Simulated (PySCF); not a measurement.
Gas-phase reaction: 3 AlO + 3 AlCl₂ + O₃ = 6 AlOCl

Method: PySCF energies plus ideal-gas RRHO corrections (1 bar). The comparison is the NASA 1993 polynomial table, which mixes measured and estimated data. After a fit of one offset per element over all species, the range-separated, M06-2X, PBE0/def2-QZVP and CCSD(T)/def2-TZVPP enthalpies, where run, lie to one side of the table for AlCl₂ (+44 kJ/mol), O₃ (+19 kJ/mol), AlOCl (+112 kJ/mol): a fault of the table's entry, another state or a shared error of the levels is possible; this was not checked at source. S°(298 K) at PBE0/def2-TZVP differs from the NASA 1993 table for AlOCl (+8 J/mol/K); whether the harmonic model or the table's entry is off was not settled. † marks an energy on the PBE0/def2-TZVP geometry and frequencies; other levels use their own. 6-31G* has spherical d functions here. Open shells (unrestricted): AlO (multiplicity 2), AlCl₂ (multiplicity 2); the rest are closed-shell singlets. B3LYP is the form with VWN-RPA correlation. For this reaction the table lies outside the span of B3LYP, M06-2X, PBE0, r2SCAN, ωB97M-V, ωB97X-V in their largest bases here; which side is off was not settled. The harmonic model lacks anharmonicity and excited electronic states, which grow with temperature; levels with a mode under 35 cm⁻¹ are left out. Strong static correlation: O₃. The table's entry may be an old estimate for AlO, AlCl₂, AlOCl (not checked at source).

log10 K (1 bar standard state):

```json
[
 {"T (K)": "600", "table": "124.6", "B3LYP/6-31G*": "69.2", "B3LYP/def2-TZVP†": "77.6", "BLYP/def2-TZVP†": "75.9"},
 {"T (K)": "800", "table": "90.2", "B3LYP/6-31G*": "49.4", "B3LYP/def2-TZVP†": "55.6", "BLYP/def2-TZVP†": "54.3"},
 {"T (K)": "1200", "table": "55.9", "B3LYP/6-31G*": "29.8", "B3LYP/def2-TZVP†": "33.8", "BLYP/def2-TZVP†": "32.9"},
 {"T (K)": "1400", "table": "46.2", "B3LYP/6-31G*": "24.2", "B3LYP/def2-TZVP†": "27.6", "BLYP/def2-TZVP†": "26.9"},
 {"T (K)": "1800", "table": "33.2", "B3LYP/6-31G*": "16.9", "B3LYP/def2-TZVP†": "19.5", "BLYP/def2-TZVP†": "18.9"}
]
```
Ten kJ in ΔG° is worth 0.87 decades in K at 600 K and 0.29 at 1800 K.
